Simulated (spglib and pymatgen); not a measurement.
Space group Fm-3m (No. 225); a = b = c = 9.5436 Å, α = β = γ = 90.00°

```
atom  site  symmetry       x       y       z
----  ----  --------  ------  ------  ------
Rb      8c      -43m  0.2500  0.2500  0.2500
Rb      4b      m-3m  0.5000  0.5000  0.5000
Y       4a      m-3m  0.0000  0.0000  0.0000
F      24e      4m.m  0.0000  0.0000  0.2260
```

Task: Expand the sites to the full conventional cell.

Result: 40 atoms, in fractional coordinates:

```tsv
atom	x	y	z
Rb	0.2500	0.2500	0.2500
Rb	0.2500	0.2500	0.7500
Rb	0.2500	0.7500	0.2500
Rb	0.2500	0.7500	0.7500
Rb	0.7500	0.2500	0.2500
Rb	0.7500	0.2500	0.7500
Rb	0.7500	0.7500	0.2500
Rb	0.7500	0.7500	0.7500
Rb	0.0000	0.0000	0.5000
Rb	0.0000	0.5000	0.0000
Rb	0.5000	0.0000	0.0000
Rb	0.5000	0.5000	0.5000
Y	0.0000	0.0000	0.0000
Y	0.0000	0.5000	0.5000
Y	0.5000	0.0000	0.5000
Y	0.5000	0.5000	0.0000
F	0.0000	0.0000	0.2260
F	0.0000	0.0000	0.7740
F	0.0000	0.2260	0.0000
F	0.0000	0.2740	0.5000
F	0.0000	0.5000	0.2740
F	0.0000	0.5000	0.7260
F	0.0000	0.7260	0.5000
F	0.0000	0.7740	0.0000
F	0.2260	0.0000	0.0000
F	0.2260	0.5000	0.5000
F	0.2740	0.0000	0.5000
F	0.2740	0.5000	0.0000
F	0.5000	0.0000	0.2740
F	0.5000	0.0000	0.7260
F	0.5000	0.2260	0.5000
F	0.5000	0.2740	0.0000
F	0.5000	0.5000	0.2260
F	0.5000	0.5000	0.7740
F	0.5000	0.7260	0.0000
F	0.5000	0.7740	0.5000
F	0.7260	0.0000	0.5000
F	0.7260	0.5000	0.0000
F	0.7740	0.0000	0.0000
F	0.7740	0.5000	0.5000
```

Structure: Materials Project mp-1113917, relaxed with DFT. By spglib and pymatgen, symprec 0.01 Å.
